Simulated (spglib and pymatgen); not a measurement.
# Ba₈V₇O₂₂: one structure

Space group R-3m, hexagonal axes (No. 166); a = b = 5.8881 Å, c = 58.4492 Å, α = β = 90.00°, γ = 120.00°

```
atom  site  symmetry       x       y       z
----  ----  --------  ------  ------  ------
Ba      6c        3m  0.0000  0.0000  0.3878
Ba      6c        3m  0.0000  0.0000  0.1810
Ba      6c        3m  0.0000  0.0000  0.1057
Ba      6c        3m  0.0000  0.0000  0.3191
V       3a       -3m  0.0000  0.0000  0.0000
V       6c        3m  0.0000  0.0000  0.2559
V       6c        3m  0.0000  0.0000  0.4654
V       6c        3m  0.0000  0.0000  0.0449
O       6c        3m  0.0000  0.0000  0.4360
O       6c        3m  0.0000  0.0000  0.2263
O      18h        .m  0.3410  0.1705  0.0664
O      18h        .m  0.1713  0.3426  0.1422
O      18h        .m  0.1524  0.3048  0.0216
```

Primitive lattice vectors (Å):
```
 2.9440   1.6997  19.4831
-2.9440   1.6997  19.4831
 0.0000  -3.3995  19.4831
```

### Question
Compute the reciprocal basis b1, b2, b3 (a_i·b_j = 2π δ_ij).

### Answer
rows in 1/Å:
```
 1.0671   0.6161   0.1075
-1.0671   0.6161   0.1075
 0.0000  -1.2322   0.1075
```

Zone volume 0.4240 Å⁻³.

### Question
How many irreducible k-points remain of a Γ-centred 5×5×5 mesh, with time reversal?

### Answer
19 of 125.

### Question
Which high-symmetry points and path would a band plot use?

### Answer
One answer among several that fit: the path of Hinuma et al. (seekpath, lattice type hR1): Γ–T, T–H_2, H_0–L, L–Γ, Γ–S_0, S_2–F, F–Γ.

```
point      k1       k2      k3
-----  ------  -------  ------
Γ      0.0000   0.0000  0.0000
T      0.5000   0.5000  0.5000
H_2    0.8283   0.1717  0.5000
H_0    0.5000  -0.1717  0.1717
L      0.5000   0.0000  0.0000
S_0    0.3359  -0.3359  0.0000
S_2    0.6641   0.0000  0.3359
F      0.5000   0.0000  0.5000
```

Coordinates from mp-28902 of the Materials Project (computed, not measured). (spglib and pymatgen; tolerance 0.01 Å.)
